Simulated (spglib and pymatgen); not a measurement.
Space group R-3m, hexagonal axes (No. 166); a = 4.0816 Å, b = 4.0816 Å, c = 20.7617 Å, α = 90.00°, β = 90.00°, γ = 120.00°

```
atom  site  symmetry       x       y       z
----  ----  --------  ------  ------  ------
Na      3b       -3m  0.0000  0.0000  0.5000
Er      3a       -3m  0.0000  0.0000  0.0000
Se      6c        3m  0.0000  0.0000  0.2570
```

Question: List the strongest reflections for Cu Kα1 radiation (λ = 1.54056 Å).

Answer: Simulated powder pattern, Cu Kα1, λ = 1.54056 Å (kinematic, ideal powder, no thermal factors, no anomalous dispersion; the 30 strongest lines at most, above 1 %, up to 2θ = 90°):

| 2θ (°) | d (Å) | I/Imax (%) | hkl |
|---|---|---|---|
| 12.78 | 6.921 | 55 | (0003) |
| 25.54 | 3.485 | 23 | (1 0 -1 1) |
| 26.62 | 3.346 | 1.2 | (0 1 -1 2) |
| 30.57 | 2.922 | 100 | (1 0 -1 4) |
| 33.26 | 2.692 | 7.7 | (0 1 -1 5) |
| 39.63 | 2.272 | 15 | (1 0 -1 7) |
| 43.21 | 2.092 | 37 | (0 1 -1 8) |
| 44.35 | 2.041 | 36 | (1 1 -2 0) |
| 46.35 | 1.957 | 14 | (1 1 -2 3) |
| 51.88 | 1.761 | 3.6 | (0 2 -2 1) |
| 52.87 | 1.730 | 6.4 | (0 0 0 12) |
| 54.83 | 1.673 | 19 | (0 2 -2 4) |
| 55.12 | 1.665 | 7.5 | (0 1 -1 11) |
| 56.55 | 1.626 | 1.8 | (2 0 -2 5) |
| 60.52 | 1.529 | 1.8 | (1 1 -2 9) |
| 60.97 | 1.518 | 4.3 | (0 2 -2 7) |
| 63.65 | 1.461 | 12 | (2 0 -2 8) |
| 67.63 | 1.384 | 1.7 | (0 0 0 15) |
| 70.58 | 1.333 | 3.0 | (2 1 -3 1) |
| 71.42 | 1.320 | 15 | (1 1 -2 12) |
| 73.07 | 1.294 | 16 | (2 1 -3 4) |
| 73.32 | 1.290 | 3.3 | (2 0 -2 11) |
| 74.55 | 1.272 | 1.7 | (1 2 -3 5) |
| 78.45 | 1.218 | 9.6 | (1 0 -1 16)+(2 1 -3 7) |
| 80.85 | 1.188 | 12 | (1 2 -3 8) |
| 81.65 | 1.178 | 6.1 | (3 0 -3 0) |
| 83.08 | 1.162 | 2.8 | (3 0 -3 3)+(0 3 -3 3) |
| 84.51 | 1.146 | 5.6 | (1 1 -2 15) |
| 89.88 | 1.090 | 4.1 | (1 2 -3 11) |

Coordinates from mp-8584 of the Materials Project (computed, not measured). Worked out with spglib and pymatgen to 0.01 Å.
